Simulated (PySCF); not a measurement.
Gas-phase reaction: 2 Cl + C4H8 (isobutene) = 2 CH3Cl + C2H2 (acetylene)

Computed with PySCF and rigid-rotor harmonic-oscillator thermochemistry at 1 bar. 'Table' is the NASA 1993 thermochemical table (part measured, part estimated). † marks an energy on the PBE0/def2-TZVP geometry and frequencies; other levels use their own. 6-31G* has spherical d functions here. Open shells (unrestricted): Cl (multiplicity 2, electronic degeneracy 6); the rest are closed-shell singlets. Spin-orbit splitting is ignored; it lowers the true energy and changes the entropy of Cl. B3LYP is the form with VWN-RPA correlation. The harmonic model lacks anharmonicity and excited electronic states, which grow with temperature; levels with a mode under 35 cm⁻¹ are left out. Internal rotation in C4H8 (isobutene) is treated as a harmonic vibration of one conformer, which makes the entropy rough.

ΔH° and ΔS° at 298 K: table -161 kJ, 46 J/K; B3LYP/6-31G* -125 kJ, 45 J/K; BLYP/def2-TZVP† -173 kJ, 42 J/K; HF/6-31G* -2 kJ, 42 J/K; M06-2X/def2-TZVP† -167 kJ, 42 J/K.

Q: With the heat capacities included, give log10 K at 800, 1000, 1200, 1600, 1800 K for each.

A: 
| T (K) | table | B3LYP/6-31G* | BLYP/def2-TZVP† | HF/6-31G* | M06-2X/def2-TZVP† |
|---|---|---|---|---|---|
| 800 | 12.8 | 10.4 | 13.3 | 2.2 | 13.0 |
| 1000 | 10.6 | 8.7 | 11.0 | 2.1 | 10.7 |
| 1200 | 9.1 | 7.5 | 9.4 | 2.0 | 9.2 |
| 1600 | 7.2 | 6.0 | 7.4 | 1.8 | 7.2 |
| 1800 | 6.5 | 5.5 | 6.7 | 1.7 | 6.5 |
Ten kJ in ΔG° is worth 0.65 decades in K at 800 K and 0.29 at 1800 K. Holding ΔH° and ΔS° at their 298 K values would give 7.1 (table), 6.0 (B3LYP/6-31G*), 7.2 (BLYP/def2-TZVP†) at 1800 K.
